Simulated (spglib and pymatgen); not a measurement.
Simulated powder pattern, Cu Kα, λ = 1.54184 Å (kinematic, ideal powder, no thermal factors, no anomalous dispersion; the 14 strongest lines at most, above 1 %, up to 2θ = 90°):

```
2θ (°)  I/Imax (%)
------  ----------
17.09          5.6
28.09          100
33.06          8.0
34.58          7.6
40.14           42
43.92          6.1
49.71           39
52.95          2.1
58.07           25
65.72           18
72.94          7.7
79.88           21
82.44          2.4
86.68          3.6
```

Pick the candidate that matches the pattern.
A. Rb2CrAgF6, Fm-3m (No. 225), a = b = c = 8.7782 Å, α = β = γ = 90.00°
B. Rb2NaScF6, Fm-3m (No. 225), a = b = c = 8.7491 Å, α = β = γ = 90.00°
C. Rb2ScAgF6, Fm-3m (No. 225), a = b = c = 8.9860 Å, α = β = γ = 90.00°
D. KRb2ScF6, Fm-3m (No. 225), a = b = c = 9.1989 Å, α = β = γ = 90.00°

C, Rb2ScAgF6, Fm-3m (No. 225), a = b = c = 8.9860 Å, α = β = γ = 90.00°

Other candidates: Rb2CrAgF6, DFT-relaxed, Materials Project mp-1110610; Rb2NaScF6, DFT-relaxed, Materials Project mp-1113669; KRb2ScF6, DFT-relaxed, Materials Project mp-9349.

The structure is the DFT-relaxed one (GGA, GGA+U or r2SCAN) of Materials Project entry mp-1110600. (spglib and pymatgen; tolerance 0.01 Å.)
